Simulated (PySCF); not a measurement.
Gas-phase reaction: ZrCl4.H2O = ZrCl4 + H2O

Energies from PySCF (xtb for GFN2), thermal terms from the rigid-rotor harmonic-oscillator model, ideal gas at 1 bar. † marks an energy on the PBE0/def2-TZVP geometry and frequencies; other levels use their own. MP2 freezes the core. All species are closed-shell singlets. B3LYP is the form with VWN-RPA correlation. Zr: scalar-relativistic def2 core potential, no spin-orbit coupling. Adducts (ZrCl4.H2O) have no counterpoise correction, and HF, PBE, BLYP, B3LYP and PBE0 lack dispersion. ZrCl4.H2O: computed as isolated molecules; such fragments, hydroxides, amides, oligomers or adducts are transient or little studied in the gas. MP2 isn't extrapolated to the basis-set limit.

```csv
level,"ΔH°(298 K), kJ"
B3LYP/def2-TZVP†,47
GFN2-xTB,[?]
HF/def2-TZVP†,50
M06-2X/def2-TZVP†,74
MP2/def2-SVP†,87
PBE/def2-SVP,[?]
PBE/def2-TZVP†,[?]
PBE0/def2-QZVP†,52
LDA/def2-TZVP†,[?]
ωB97M-V/def2-TZVP†,70
ωB97X-V/def2-TZVP†,68
```

Some entries are withheld; supply them.


- GFN2-xTB, ΔH°(298 K), kJ: 159
- PBE/def2-SVP, ΔH°(298 K), kJ: 85
- PBE/def2-TZVP†, ΔH°(298 K), kJ: 50
- LDA/def2-TZVP†, ΔH°(298 K), kJ: 87
